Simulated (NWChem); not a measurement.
```tsv
	SMILES	formula	geometry optimised at
A	[SiH2](O)[C@@H](C#N)F	C2H4FNOSi	PBE0/def2-SVP
B	[Si]1(F)(COC1)F	C2H4F2OSi	PBE0/def2-SVP
C	C[SiH2]CF	C2H7FSi	PBE-D3(BJ)/def2-SVP
D	O[Si](O)(S)S	SiH4S2O2	PBE0/def2-SVP
```

Task: Rank by solvation free energy in water, lowest first, as NWChem gives it at PBE0/def2-SVP with SMD on gas-phase geometries. Flexible species stand in one conformer each, which need not be the lowest.

Result: D (-9.5 kcal/mol), A (-5.3 kcal/mol), B (-2.6 kcal/mol), C (1.1 kcal/mol)
